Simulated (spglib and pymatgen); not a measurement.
```
Mn3GeC
1.0
    3.79336     0.00000     0.00000
    0.00000     3.79336     0.00000
    0.00000     0.00000     3.79336
Mn Ge C
3 1 1
Direct
  0.50000   0.00000   0.50000
  0.00000   0.50000   0.50000
  0.50000   0.50000   0.00000
  0.00000   0.00000   0.00000
  0.50000   0.50000   0.50000
```

Q: Compute the reciprocal basis b1, b2, b3 (a_i·b_j = 2π δ_ij).

A: rows in 1/Å:
```
1.6564  0.0000  0.0000
0.0000  1.6564  0.0000
0.0000  0.0000  1.6564
```

Zone volume 4.544 Å⁻³.

Q: How many irreducible k-points remain of a Γ-centred 12×12×12 mesh, with time reversal?

A: 84 of 1728.

Structure: Materials Project mp-20180, relaxed with DFT. Analysis: spglib and pymatgen, 0.01 Å.
